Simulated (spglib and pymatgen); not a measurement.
```yaml
crystal:
  lattice:
    - [4.22178, 0.00000, 0.00000]
    - [0.00000, 7.40480, 0.00000]
    - [-1.57213, 0.00000, 3.93090]
  atoms:
    - { symbol: Ag, position: [0.11389, 0.25000, 0.89597] }
    - { symbol: Ag, position: [0.88611, 0.75000, 0.10403] }
    - { symbol: Ag, position: [0.50000, 0.00000, 0.50000] }
    - { symbol: Ag, position: [0.50000, 0.50000, 0.50000] }
    - { symbol: S, position: [0.72751, 0.25000, 0.28478] }
    - { symbol: S, position: [0.27249, 0.75000, 0.71522] }
```

### Question
Give the reciprocal lattice vectors (with 2π) and the volume of the Brillouin zone.

### Answer
rows in 1/Å:
```
1.4883  0.0000  0.5952
0.0000  0.8485  0.0000
0.0000  0.0000  1.5984
```

Zone volume 2.019 Å⁻³.

### Question
How many irreducible k-points remain of a Γ-centred 11×6×11 mesh, with time reversal?

### Answer
244 of 726.

Coordinates from mp-556225 of the Materials Project (computed, not measured). Worked out with spglib and pymatgen to 0.01 Å.
